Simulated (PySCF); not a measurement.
Gas-phase reaction: GaCl2NH2 + 2 NH3 = GaH3.NH3 + N2 + 2 HCl

Computed with PySCF (xtb for GFN2) and rigid-rotor harmonic-oscillator thermochemistry at 1 bar. † marks an energy on the PBE0/def2-TZVP geometry and frequencies; other levels use their own. MP2 and CCSD(T) freeze the core. All species are closed-shell singlets. Ga: all electrons, no relativistic terms. Adducts (GaH3.NH3) have no counterpoise correction, and HF, PBE, BLYP, B3LYP and PBE0 lack dispersion. GaCl2NH2, GaH3.NH3: computed as isolated molecules; such fragments, hydroxides, amides, oligomers or adducts are transient or little studied in the gas. MP2 isn't extrapolated to the basis-set limit. CCSD(T) isn't extrapolated to the basis-set limit. Warning, point group unlike the PBE0 one: GaCl2NH2 (GFN2-xTB).

```csv
level,"ΔH°(298 K), kJ"
BLYP/def2-TZVP†,?
CCSD(T)/def2-SVP†,184
CCSD(T)/def2-TZVPP†,?
GFN2-xTB,?
M06-2X/def2-TZVP†,?
MP2/def2-SVP†,203
PBE/def2-TZVP†,257
PBE0/def2-SVP†,257
PBE0/def2-TZVP,275
LDA/def2-TZVP†,312
```

### Question
Fill in the missing entries.

### Answer

- BLYP/def2-TZVP†, ΔH°(298 K), kJ: 222
- CCSD(T)/def2-TZVPP†, ΔH°(298 K), kJ: 234
- GFN2-xTB, ΔH°(298 K), kJ: 470
- M06-2X/def2-TZVP†, ΔH°(298 K), kJ: 287
